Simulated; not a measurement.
# MgS structure problem

```
CELL_PARAMETERS angstrom
      3.26461     0.00000     0.00000
      0.00000     3.26461     0.00000
      0.00000     0.00000     3.26461
ATOMIC_POSITIONS crystal
  Mg 0.00000 0.00000 0.00000
  S  0.50000 0.50000 0.50000
```

Question: Give the reciprocal lattice vectors (with 2π) and the volume of the Brillouin zone.

Answer: rows in 1/Å:
```
1.9246  0.0000  0.0000
0.0000  1.9246  0.0000
0.0000  0.0000  1.9246
```

Zone volume 7.129 Å⁻³.

Question: Reduce the Γ-centred 10×10×10 Monkhorst–Pack mesh by symmetry and time reversal: how many points are left?

Answer: 56 of 1000.

Question: Which high-symmetry points and path would a band plot use?

Answer: One answer among several that fit: the path of Hinuma et al. (seekpath, lattice type cP2): Γ–X, X–M, M–Γ, Γ–R, R–X, R–M.

```json
[
 {"point": "Γ", "k1": "0.0000", "k2": "0.0000", "k3": "0.0000"},
 {"point": "X", "k1": "0.0000", "k2": "0.5000", "k3": "0.0000"},
 {"point": "M", "k1": "0.5000", "k2": "0.5000", "k3": "0.0000"},
 {"point": "R", "k1": "0.5000", "k2": "0.5000", "k3": "0.5000"}
]
```

The structure was relaxed: r2SCAN, not spin-polarised, no dispersion term. These elements were put into this structure type; it need not be a real phase. Worked out with spglib and pymatgen to 0.01 Å.
